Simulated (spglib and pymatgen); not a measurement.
Simulated powder pattern, Cu Kα1, λ = 1.54056 Å (kinematic, ideal powder, no thermal factors, no anomalous dispersion; the 14 strongest lines at most, above 1 %, up to 2θ = 90°):

```json
[
 {"2θ (°)": "28.30", "I/Imax (%)": "34"},
 {"2θ (°)": "31.46", "I/Imax (%)": "51"},
 {"2θ (°)": "33.05", "I/Imax (%)": "21"},
 {"2θ (°)": "34.41", "I/Imax (%)": "100"},
 {"2θ (°)": "36.82", "I/Imax (%)": "86"},
 {"2θ (°)": "40.46", "I/Imax (%)": "21"},
 {"2θ (°)": "42.82", "I/Imax (%)": "75"},
 {"2θ (°)": "45.81", "I/Imax (%)": "44"},
 {"2θ (°)": "56.25", "I/Imax (%)": "23"},
 {"2θ (°)": "61.18", "I/Imax (%)": "20"},
 {"2θ (°)": "62.20", "I/Imax (%)": "23"},
 {"2θ (°)": "63.78", "I/Imax (%)": "22"},
 {"2θ (°)": "68.90", "I/Imax (%)": "17"},
 {"2θ (°)": "74.81", "I/Imax (%)": "16"}
]
```

Q: To which candidate does the pattern belong?
(A) Co4H, P-3m1 (No. 164), a = b = 2.5172 Å, c = 8.0940 Å, α = β = 90.00°, γ = 120.00°
(B) SnO2, Pbcn (No. 60), a = 4.7351 Å, b = 5.7509 Å, c = 5.2471 Å, α = β = γ = 90.00°
(C) CoSn3, I4₁/acd, origin choice 1 (No. 142), a = b = 6.3011 Å, c = 34.0962 Å, α = β = γ = 90.00°
(D) Zn3Co, I4/mmm (No. 139), a = b = 3.5872 Å, c = 7.9393 Å, α = β = γ = 90.00°

A: C, CoSn3, I4₁/acd, origin choice 1 (No. 142), a = b = 6.3011 Å, c = 34.0962 Å, α = β = γ = 90.00°

Other candidates: SnO2, DFT-relaxed, Materials Project mp-12978; Co4H, DFT-relaxed, Materials Project mp-1226072; Zn3Co, DFT-relaxed, Materials Project mp-971948.

The structure is the DFT-relaxed one (GGA, GGA+U or r2SCAN) of Materials Project entry mp-985707. Analysis: spglib and pymatgen, 0.01 Å.
